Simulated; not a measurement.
Input and output of a self-consistent single point for I (Cm, 4 atoms in the cell) (unnamed code).

Level of theory: PBE (plane waves, PAW; the unnamed code).

```
I
1.0
    2.40218    -3.64590     0.00000
    2.40218     3.64590     0.00000
    0.00000     0.00000     9.81937
I
4
Direct
  0.84600   0.84600   0.88809
  0.65400   0.65400   0.38300
  0.34600   0.34600   0.61700
  0.15400   0.15400   0.11700
```

Reference input (self-consistent single point, DFT, PBE, plane waves, default PAW files): basis.ecutwfc = 420 eV; kpoints.mp_grid.grid = 6 6 3; hamiltonian.xc = pbe; hamiltonian.pseudopotentials = {kind: paw} (the program's default PAW files); scf.occupations.method = fermi_dirac; scf.occupations.width = 0.02 eV. This run's input differs from it in these lines:

Input for the unnamed code:
```diff
@@ -14,3 +14,3 @@
 kpoints:
-  mp_grid: { grid: [6, 6, 3] }
+  mp_grid: { grid: [11, 11, 5], shift: [0.5, 0.5, 0.5] }
 hamiltonian:
```

Output (repeated stretches shortened):

```
SCF iter   1: F=—  HF=-30051.463817 eV  |F-HF|=—  |Δ(HF+E_count)|=         —  Δρ=1.23e-3  dr2=2.12e-3  ethr=1.77e-3  ⟨swp⟩=9.7  Hψ=33950  notcnv=0  defer=10
all-band conjugate gradients solve this SCF's bands
preconditioner: auto → Resta (q_TF=auto, 2.337 Å⁻¹)
SCF iter   2: F=—  HF=-30051.464775 eV  |F-HF|=—  |Δ(HF+E_count)|=   9.58e-4  Δρ=6.51e-4  dr2=6.53e-4  ethr=3.12e-6  ⟨swp⟩=2.9  Hψ=15785  notcnv=0  defer=345
   [... lines left out ...]
SCF iter   4: F=—  HF=-30051.465130 eV  |F-HF|=—  |Δ(HF+E_count)|=   1.50e-4  Δρ=5.85e-5  dr2=5.43e-6  ethr=2.18e-7  ⟨swp⟩=2.0  Hψ=8895  notcnv=0  defer=345
SCF iter   5: F=—  HF=-30051.465119 eV  |F-HF|=—  |Δ(HF+E_count)|=   1.10e-5  Δρ=2.68e-5  dr2=2.25e-6  ethr=7.98e-9  ⟨swp⟩=3.0  Hψ=11934  notcnv=0  defer=345
SCF iter   6: F=—  HF=-30051.465119 eV  |F-HF|=—  |Δ(HF+E_count)|=   3.58e-7  Δρ=1.17e-5  dr2=5.75e-7  ethr=3.31e-9  ⟨swp⟩=2.0  Hψ=8223  notcnv=0  defer=345
SCF iter   7: F=-30051.465119 eV  HF=-30051.465119 eV  |F-HF|=9.88e-9  |Δ(HF+E_count)|=   8.00e-9  Δρ=3.08e-6  dr2=2.70e-8  ethr=1.47e-10  ⟨swp⟩=11.9  Hψ=35523  notcnv=0
SCF 1 converged in 7 iterations: F = -30051.465119 eV  dr2 = 2.70e-8
Free energy (F): -30051.465119 eV
Internal energy: -30051.465119 eV  (E = F + TS)
E sigma→0 (E₀):  -30051.465119 eV
Fermi energy:    5.334101 eV
--- Forces (eV/Å), atoms counted from 1 ---
  atom   1  I     -0.31548638     0.00000000    -0.71789164
  atom   2  I      0.13590554     0.00000000    -0.35684732
  atom   3  I     -0.13493880     0.00000000     0.38133781
  atom   4  I      0.31450435     0.00000000     0.69340385
--- Stress (GPa, compression-positive) ---
        0.741457       0.000000       0.452889
        0.000000       1.211654       0.000000
        0.452889       0.000000       1.358487
  P = ⅓ Tr σ = 1.1039 GPa (11.039 kbar)
  The stress holds the Pulay correction. Without it, at fixed plane waves, as pw.x and ABINIT print it: P = 1.0877 GPa
```

The run converged in 7 iterations. Against the reference run the free energy hardly moves (within 1 meV/atom), the pressure stays at 1.10 GPa, the largest force hardly changes (0.783 to 0.784 eV/Å) and the gap on the mesh goes from 1.247 to 1.212 eV.

The starting cell has typed, rounded lattice constants, without a prior relaxation at this level. Its lattice was rescaled by up to half a per cent. One atom was moved a little off its site on purpose. Spin-orbit coupling is off. The unnamed code's pressure includes its estimate of the finite-basis (Pulay) stress. The shifted mesh does not hold Γ, so a gap read on it misses any band edge there.

Cost on one core of a shared machine: roughly 90 s.
